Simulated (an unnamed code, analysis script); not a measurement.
## EuO: magnetic anisotropy by several levels

Aim: the energy of EuO against the direction of its moments, and how it hangs on mesh and method.

Main program and level: unnamed code; PBE with U = 6 eV on Eu f, PAW set soft_2.

Report form: the programs' logs are mostly left out.

**1. Starting point**

Symmetry: Fm-3m, No. 225, cubic system. Conventional cell: a = 5.144 Å, b = 5.144 Å, c = 5.144 Å, α = 90.00°, β = 90.00°, γ = 90.00°. Eu has 6 O at 2.57 Å nearest. O has 6 Eu at 2.57 Å nearest. Farther neighbours and most contacts between anions are not listed.

**2. Collinear start 1: ferro +**

The order that a run ends on hangs on its start, so several orders are typed, some in doubled cells, and the lowest is carried on. The program's own search can turn an unstable start over.

File input.yaml:

```yaml
crystal:
  lattice:
    - [0.0, 2.57195, 2.57195]
    - [2.57195, 0.0, 2.57195]
    - [2.57195, 2.57195, 0.0]
  atoms:
    - { symbol: Eu, position: [0.0, 0.0, 0.0], spin: 7.0 }
    - { symbol: O, position: [0.5, 0.5, 0.5] }
magnetization:
  spin_polarized: true
kpoints:
  mp_grid: { grid: [10, 10, 10] }
hamiltonian:
  xc: pbe
  hubbard: { sites: [{ species: Eu, l: f, u_eff: 6.0 }] }
scf:
  occupations: { method: fermi_dirac, width: 0.05 }
  max_iter: 120
  convergence: { dr2_threshold: 1.0e-08 }
output:
  write_density: true
  write_potential: true
  elf: true
  volumetric_format: npy
```

Command:

```console
$ dft run input.yaml --threads 1 --pin off --max-ram 4096MiB --backend cpu --events-out ev --progress --plain --runs-dir out
```

Run time: 12 s. Hardware: 1 thread of Arm Neoverse V1, shared host; peak memory 0.4 GiB.

It ends ferromagnetic, with 6.75 μB on the largest site.

**3. Collinear start 2: antiferro q=(0,1/2,1/2) +-**

A self-consistent run from these starting moments shows which magnetic state they lead to.

input.yaml, the sections that differ from step 2:

```yaml
crystal:
  lattice:
    - [0.0, 2.57195, 2.57195]
    - [5.1439, 0.0, 5.1439]
    - [5.1439, 2.57195, 2.57195]
  atoms:
    - { symbol: Eu, position: [0.0, 0.0, 0.0], spin: 7.0 }
    - { symbol: Eu, position: [0.0, 0.5, 0.0], spin: -7.0 }
    - { symbol: O, position: [0.5, 0.0, 0.5] }
    - { symbol: O, position: [0.5, 0.5, 0.5] }
kpoints:
  mp_grid: { grid: [10, 5, 10] }
# magnetization, hamiltonian, scf: as in step 2
# output: removed
```

The job ended after 64 s (1 thread; peak memory 0.6 GiB).

It ends antiferromagnetic, with 6.74 μB on the largest site.

**4. Collinear start 3: antiferro q=(0,0,1/2) +-**

This run holds the same structure in another cell (b 7.275 → 3.637 Å, c 6.300 → 7.275 Å, α 30.0 → 60.0°, β 54.7 → 60.0°).

input.yaml, the sections that differ from step 3:

```yaml
crystal:
  lattice:
    - [0.0, 2.57195, 2.57195]
    - [2.57195, 0.0, 2.57195]
    - [5.1439, 5.1439, 0.0]
  atoms:
    - { symbol: Eu, position: [0.0, 0.0, 0.0], spin: 7.0 }
    - { symbol: Eu, position: [0.0, 0.0, 0.5], spin: -7.0 }
    - { symbol: O, position: [0.5, 0.5, 0.25] }
    - { symbol: O, position: [0.5, 0.5, 0.75] }
kpoints:
  mp_grid: { grid: [10, 10, 5] }
# magnetization, hamiltonian, scf: as in step 3
```

Elapsed: 48 s, on 1 thread; peak memory 0.58 GiB.

It ends antiferromagnetic, with 6.75 μB on the largest site.

**5. The collinear states**

```tsv
typed order	atoms	final state	energy (meV/atom)	largest moment (μB)
ferro +	2	ferromagnetic	0.00	6.75
antiferro q=(0,1/2,1/2) +-	4	antiferromagnetic	10.59	6.74
antiferro q=(0,0,1/2) +-	4	antiferromagnetic	9.99	6.75
```

The session goes on from the lowest state with moments found, typed ferro +.

Spin moment in the atom's sphere by atom:

```tsv
atom	spin moment in the atom's sphere (μB)
Eu1	6.75
O2	-0.08
```

Tables count atoms from 1; parts of the log count from 0.

The folder named start holds the saved collinear state.

**6. Moments along [001], mesh 7×7×7**

Spin–orbit coupling ties the moments to the lattice. One self-consistent run is made for each direction, alike in all else, and the energies are subtracted.

input.yaml, the sections that differ from step 4:

```yaml
crystal:
  lattice:
    - [0.0, 2.57195, 2.57195]
    - [2.57195, 0.0, 2.57195]
    - [2.57195, 2.57195, 0.0]
  atoms:
    - { symbol: Eu, position: [0.0, 0.0, 0.0], spin: 6.75, spin_axis: [0.0, 0.0, 1.0] }
    - { symbol: O, position: [0.5, 0.5, 0.5] }
kpoints:
  mp_grid: { grid: [7, 7, 7] }
basis:
  ecutwfc: 420.0
magnetization:
  noncollinear: true
  spin_orbit: true
output:
  hubbard: { sites: [{ species: Eu, l: f }] }
  write_density: true
  write_potential: true
  elf: true
  volumetric_format: npy
checkpoint:
  read: start
  write: ck
  compress: false
  write_wavefunctions: false
  write_every: 100000
# hamiltonian, scf: as in step 4
```

Wall time 36 s (1 thread); peak memory 0.51 GiB.

It ends ferromagnetic, with 6.71 μB on the largest site.

Orbital moment of the d or f shell by atom:

```tsv
atom	x (μB)	y (μB)	z (μB)	size
Eu1	0.0000	0.0000	-0.0008	0.0008
```

**7. Moments along [110], mesh 7×7×7**

input.yaml, the sections that differ from step 6:

```yaml
crystal:
  lattice:
    - [0.0, 2.57195, 2.57195]
    - [2.57195, 0.0, 2.57195]
    - [2.57195, 2.57195, 0.0]
  atoms:
    - { symbol: Eu, position: [0.0, 0.0, 0.0], spin: 6.75, spin_axis: [0.707107, 0.707107, 0.0] }
    - { symbol: O, position: [0.5, 0.5, 0.5] }
output:
  hubbard: { sites: [{ species: Eu, l: f }] }
# kpoints, hamiltonian, scf, basis, magnetization, checkpoint: as in step 6
```

It took 53 s on 1 thread; peak memory 0.57 GiB.

It ends ferromagnetic, with 6.71 μB on the largest site.

**8. Moments along [111], mesh 7×7×7**

Changes to input.yaml since step 7:

```diff
@@ -6,3 +6,3 @@
   atoms:
-    - { symbol: Eu, position: [0.0, 0.0, 0.0], spin: 6.75, spin_axis: [0.707107, 0.707107, 0.0] }
+    - { symbol: Eu, position: [0.0, 0.0, 0.0], spin: 6.75, spin_axis: [0.57735, 0.57735, 0.57735] }
     - { symbol: O, position: [0.5, 0.5, 0.5] }
```

The job ended after 38 s (1 thread; peak memory 0.52 GiB).

It ends ferromagnetic, with 6.71 μB on the largest site.

**9. Moments along [001], mesh 9×9×9**

The anisotropy is a small difference of large sums over k, so the mesh is changed to 9×9×9.

Changes to input.yaml since step 8:

```diff
@@ -6,6 +6,6 @@
   atoms:
-    - { symbol: Eu, position: [0.0, 0.0, 0.0], spin: 6.75, spin_axis: [0.57735, 0.57735, 0.57735] }
+    - { symbol: Eu, position: [0.0, 0.0, 0.0], spin: 6.75, spin_axis: [0.0, 0.0, 1.0] }
     - { symbol: O, position: [0.5, 0.5, 0.5] }
 kpoints:
-  mp_grid: { grid: [7, 7, 7] }
+  mp_grid: { grid: [9, 9, 9] }
 hamiltonian:
```

Run time: 62 s. Hardware: 1 thread; peak memory 0.6 GiB.

It ends ferromagnetic, with 6.71 μB on the largest site.

**10. Force theorem on 9×9×9**

The force theorem adds spin–orbit coupling to the states of one collinear run, with charge and longitudinal magnetisation frozen, and gives all directions at once.

input.yaml, the sections that differ from step 9:

```yaml
crystal:
  lattice:
    - [0.0, 2.57195, 2.57195]
    - [2.57195, 0.0, 2.57195]
    - [2.57195, 2.57195, 0.0]
  atoms:
    - { symbol: Eu, position: [0.0, 0.0, 0.0], spin: 6.75 }
    - { symbol: O, position: [0.5, 0.5, 0.5] }
magnetization:
  spin_polarized: true
output:
  eigenstates:
    nscf_kmesh: { grid: [9, 9, 9] }
    top_band: c26
    magnetocrystalline_anisotropy:
      directions:
        - [0.0, 0.0, 1.0]
        - [0.707107, 0.707107, 0.0]
        - [0.57735, 0.57735, 0.57735]
checkpoint:
  read: start
# kpoints, hamiltonian, scf, basis: as in step 9
```

It took 56 s on 1 thread; peak memory 0.35 GiB.

magnetocrystalline_anisotropy.tsv:

```text
# direction_x	direction_y	direction_z	energy_mev	energy_tetrahedra_mev	beyond_first_order_mev	atom_0_mev	atom_1_mev	spread_mev	spread_tetrahedra_mev	orbital_0_along_direction_mub	orbital_1_along_direction_mub
# format = dft-magnetocrystalline-anisotropy/3
# nscf_kmesh_grid = 9 9 9
# nscf_kmesh_shift = 0 0 0
# n_bands = 38
# occupation_method = fermi_dirac
# smearing_width_ev = 0.05
# xc_rung = gga
# a1_ang = 0 2.57195 2.57195
# a2_ang = 2.57195 0 2.57195
# a3_ang = 2.57195 2.57195 0
# atom = 0 Eu 0 0 0
# atom = 1 O 0.5 0.5 0.5
# kernel_functional = own
# kernel_scale = 1.01458
# goldstone_residual = 0.0106922
# bands_end_over_fermi_ev = 33.5619
# easy_direction_run = 0
# easy_direction_tetrahedra = 2
0	0	1	0	0	0.0943036	0	0	0	0	-0.00912362	0.000165376
0.707107	0.707107	0	0.00544125	-0.0029205	0.0962198	0.0100368	-0.000242404	0.155553	0.1708	-0.00887283	0.000136726
0.57735	0.57735	0.57735	0.00733762	-0.00379705	0.0967694	0.0135969	-0.000327105	0.104791	0.115009	-0.00878723	0.000126413
```

The spin–orbit runs not shown (2) differ from those above in the direction alone.

**11. Another try**

A test of how the program answers to a changed input.

File input.yaml:

```yaml
crystal:
  lattice:
    - [0.0, 2.57195, 2.57195]
    - [2.57195, 0.0, 2.57195]
    - [2.57195, 2.57195, 0.0]
  atoms:
    - { symbol: Eu, position: [0.0, 0.0, 0.0], spin: 6.75, spin_axis: [0.0, 0.0, 1.0] }
    - { symbol: O, position: [0.5, 0.5, 0.5] }
kpoints:
  mp_grid: { grid: [5, 5, 5] }
hamiltonian:
  xc: pbe
  hubbard: { sites: [{ species: Eu, l: f, u_eff: 6.0 }] }
scf:
  occupations: { method: methfessel_paxton, width: 0.2 }
  max_iter: 120
  convergence: { dr2_threshold: 1.0e-08 }
basis:
  ecutwfc: 420.0
magnetization:
  noncollinear: true
  spin_orbit: true
output:
  hubbard: { sites: [{ species: Eu, l: f }] }
```

Command:

```console
$ dft run input.yaml --threads 4 --pin off --max-ram 16384MiB --backend cpu --events-out ev --progress --plain --runs-dir out
```

Elapsed: 6.3 s, on 4 threads; peak memory 0.5 GiB.

Against the run that it repeats: kpoints.mp_grid.grid to [5, 5, 5]; scf.occupations.method to "methfessel_paxton"; scf.occupations.width to 0.2.

The run finished with changed settings (kpoints.mp_grid.grid = [5, 5, 5], scf.occupations.method = "methfessel_paxton" and scf.occupations.width = 0.2); it serves as a test.

The net spin moment of the cell is 6.96 μB, against 6.96 μB in the run that it repeats (step 6), and the free energy moves by 2.0 meV an atom.

**12. Analysis**

Directions (Cartesian, up to a sign that does not matter): [001] = (0, 0, 1); [110] = (0.707, 0.707, 0); [111] = (0.577, 0.577, 0.577).

Energies by direction:

```tsv
method	basis	mesh	smearing (eV)	E [001] (meV/cell)	E [110] (meV/cell)	E [111] (meV/cell)	cost of the runs that converged (core minutes)
self-consistent	PAW	7x7x7	0.05	0	0.0074	0.01	2.136
self-consistent	PAW	9x9x9	0.05	0	0.0085	0.0115	3.868
force theorem	PAW	9x9x9	0.05	0	0.0054	0.0073	0.9382
```

Atoms are numbered from 1 in the order of the input (the log counts from 0); those that repeat these sizes, with either sign, are left out. Spin and orbital moments of the d and f shells:

```tsv
method	basis	mesh	direction	atom	shell spin along it (μB)	orbital moment along it (μB)
self-consistent	PAW	7x7x7	[001]	Eu no. 1	6.886	-8.00e-4
self-consistent	PAW	7x7x7	[110]	Eu no. 1	6.886	-4.00e-4
self-consistent	PAW	7x7x7	[111]	Eu no. 1	6.886	-2.00e-4
self-consistent	PAW	9x9x9	[001]	Eu no. 1	6.886	-0.0013
self-consistent	PAW	9x9x9	[110]	Eu no. 1	6.886	-8.00e-4
self-consistent	PAW	9x9x9	[111]	Eu no. 1	6.886	-6.00e-4
```

**13. What came out**

```
easy direction among those tried, spin–orbit part        : not resolved
hardest less easiest direction, mesh 9x9x9               : 0.0115 meV a cell of 2 atoms
orbital moment of Eu no. 1 along its axis, moments [001] : -0.0013 μB
```

What this shows: Extrapolated to zero smearing, «[111]» becomes the lowest direction, so the smearing decides. The easy direction is not settled; the finest level favours [001], by 0.0115 meV a cell against the hardest one tried, on the mesh 9x9x9. E([110]) − E([001]) runs from 0.0054 to 0.0085 meV over the levels, while their cost spans 0.94 to 3.9 core minutes. These are free energies at a smearing of 0.05 eV; extrapolated to zero smearing, E([111]) − E([001]) on the finest mesh is -0.01000 meV in place of 0.0115. Summed by tetrahedra, the force-theorem run makes [111] easiest, so the sums over k are not converged. The program marks its force-theorem result as in doubt. Under a U each direction can settle in its own orbital filling, and a small difference of fillings would enter these energies unseen. Only a few collinear orders of small cells were compared at the start, and the real order can be another. Magnetic dipole terms are not in these energies. Point dipoles of the size of the site spins, for a spherical sample, add under 0.002 meV.

[Logs and program files are shortened in this print: banners, set-up blocks, solver, clock and traceback lines can be left out without a mark of their own.]

[Logs are printed without paths, hosts, clocks, repeated set-up lines and the standing remarks that a program may print on its own settings, such as how far it seeks lower states.]

[Hosts, paths, dates, database ids (printed as entryN), source tags and the programs' standing remarks are cut or masked in the printed files.]
